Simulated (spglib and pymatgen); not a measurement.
This cell was written in a non-standard basis with a shifted origin.

```
CELL_PARAMETERS angstrom
      6.26932     2.20763    -5.07954
      3.18039     1.50272     2.66264
      4.87782    -2.62398     2.96414
ATOMIC_POSITIONS crystal
  Ge 0.33139 0.89463 0.34335
  Ge 0.15259 0.48403 0.84335
  Ge 0.74885 0.18590 0.34335
  Ge 0.73513 0.19276 0.84335
  Mn 0.62585 0.74740 0.34335
  Mn 0.85813 0.63126 0.84335
  Sm 0.03301 0.54382 0.34335
  Sm 0.45097 0.83484 0.84335
```

Reduce this cell to its standard setting and name the space group.

Orthorhombic, point group mmm, Pearson symbol oS16; the primitive cell holds 8 atoms. Sites, in one of the equivalent choices of origin:

Space group Cmcm (No. 63); a = 4.412 Å, b = 16.139 Å, c = 4.472 Å, α = β = γ = 90.00°

```tsv
atom	site	symmetry	x	y	z
Sm	4c	m2m	0.0000	0.1045	0.2500
Mn	4c	m2m	0.0000	0.3081	0.2500
Ge	4c	m2m	0.0000	0.4553	0.2500
Ge	4c	m2m	0.0000	0.7466	0.2500
```

The structure is the DFT-relaxed one (GGA, GGA+U or r2SCAN) of Materials Project entry mp-1095161. (spglib and pymatgen; tolerance 0.01 Å.)
